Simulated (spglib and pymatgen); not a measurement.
## K3Mn2F7: one structure

```cif
data_F14K6Mn4
_chemical_formula_sum 'K6 Mn4 F14'
_space_group_name_H-M_alt 'I4/mmm'
_space_group_IT_number 139
_space_group_name_Hall '-I 4 2'
_cell_length_a 4.17396
_cell_length_b 4.17396
_cell_length_c 21.47421
_cell_angle_alpha 90.000
_cell_angle_beta 90.000
_cell_angle_gamma 90.000
loop_
_atom_site_label
_atom_site_type_symbol
_atom_site_symmetry_multiplicity
_atom_site_Wyckoff_symbol
_atom_site_fract_x
_atom_site_fract_y
_atom_site_fract_z
_atom_site_occupancy
K1 K 4 e 0.00000 0.00000 0.31507 1
K2 K 2 b 0.00000 0.00000 0.50000 1
Mn1 Mn 4 e 0.00000 0.00000 0.09827 1
F1 F 2 a 0.00000 0.00000 0.00000 1
F2 F 8 g 0.00000 0.50000 0.09622 1
F3 F 4 e 0.00000 0.00000 0.19546 1
```

Problem. With the formal charges K +1, Mn +2, F -1, give the electrostatic site potentials and the Ewald energy per formula unit.

Solution. Ewald energy -94.54 eV per K3Mn2F7 (-9122 kJ/mol). Potentials: K (4e) -9.48 V, K (2b) -9.19 V, Mn (4e) -21.04 V, F (2a) 11.03 V, F (8g) 11.54 V, F (4e) 9.80 V (zero of potential: the cell average). This is the point-charge term alone, without repulsion, polarisation or covalency.

The structure is the DFT-relaxed one (GGA, GGA+U or r2SCAN) of Materials Project entry mp-554144. Worked out with spglib and pymatgen to 0.01 Å.
